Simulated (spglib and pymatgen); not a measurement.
Here is the system:

```
FeP4
1.0
    2.51782    -5.18100     0.00000
    2.51782     5.18100     0.00000
   -0.23197     0.00000    11.04649
Fe P
4 16
Direct
  0.07553   0.92447   0.25000
  0.92447   0.07553   0.75000
  0.00000   0.50000   0.00000
  0.50000   0.00000   0.50000
  0.54228   0.33612   0.97588
  0.45772   0.66388   0.02412
  0.66388   0.45772   0.52412
  0.33612   0.54228   0.47588
  0.86756   0.05324   0.95025
  0.13244   0.94676   0.04975
  0.94676   0.13244   0.54975
  0.05324   0.86756   0.45025
  0.37196   0.22664   0.78395
  0.62804   0.77336   0.21605
  0.77336   0.62804   0.71605
  0.22664   0.37196   0.28395
  0.53148   0.06698   0.29240
  0.46852   0.93302   0.70760
  0.93302   0.46852   0.20760
  0.06698   0.53148   0.79240
```

What is the symmetry of this crystal? Give space group, standard cell and sites.

Monoclinic, point group 2/m, Pearson symbol mS40; the primitive cell holds 20 atoms. Sites, in one of the equivalent choices of origin:

Space group C2/c (No. 15); a = 5.036 Å, b = 10.362 Å, c = 11.049 Å, α = γ = 90.00°, β = 91.20°

| atom | site | symmetry | x | y | z |
|---|---|---|---|---|---|
| Fe | 4e | 2 | 0.0000 | 0.0755 | 0.2500 |
| Fe | 4d | -1 | 0.2500 | 0.2500 | 0.5000 |
| P | 8f | 1 | 0.0608 | 0.3969 | 0.0241 |
| P | 8f | 1 | 0.0396 | 0.0928 | 0.0498 |
| P | 8f | 1 | 0.2007 | 0.4273 | 0.2161 |
| P | 8f | 1 | 0.2992 | 0.2322 | 0.2924 |

Structure: Materials Project mp-570553, relaxed with DFT. By spglib and pymatgen, symprec 0.01 Å.
